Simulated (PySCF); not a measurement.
CH5AsF2Si, SMILES F[Si]([AsH2])(F)C.

Geometry: PBE-D3(BJ)/def2-SVP. The structure was generated by enumeration, and PubChem lists no compound with its InChIKey, so it may never have been made.

The numbers are results of PySCF 2.14.0 with PBE-D3(BJ)/def2-SVP, not measurements.

Frequencies are harmonic and unscaled.

```tsv
mode	ν (cm⁻¹)	IR (km/mol)	moving atoms (share of kinetic energy)
1	95	0.2	H 92 %
2	135	0.8	C 35 %, F 24 %, H 22 %, Si 10 %, As 9 %
3	136	0.3	H 78 %, F 15 %
4	145	1.1	F 58 %, H 27 %
5	210	10.4	F 44 %, As 40 %, C 9 %
6	215	0.9	F 39 %, H 26 %, C 21 %, Si 14 %
7	291	20.1	F 67 %, Si 17 %, C 10 %
8	391	39.5	Si 47 %, F 21 %, H 15 %, As 9 %
9	566	4.7	H 86 %, C 9 %
10	615	7.7	H 95 %
11	698	30.4	C 31 %, H 26 %, Si 23 %, F 19 %
12	749	0.5	H 68 %, C 20 %, F 12 %
13	768	133.9	H 58 %, C 22 %, Si 17 %
14	855	157.2	F 45 %, Si 43 %, H 8 %
15	923	120.8	Si 50 %, F 43 %
16	952	21.3	H 98 %
17	1221	31.7	H 77 %, C 22 %
18	1372	9.3	H 96 %
19	1376	1.5	H 96 %
20	2116	64.9	H 99 %
21	2132	75.0	H 99 %
22	2981	0.1	H 97 %
23	3084	0.7	H 91 %, C 9 %
24	3091	0.5	H 91 %, C 9 %
```
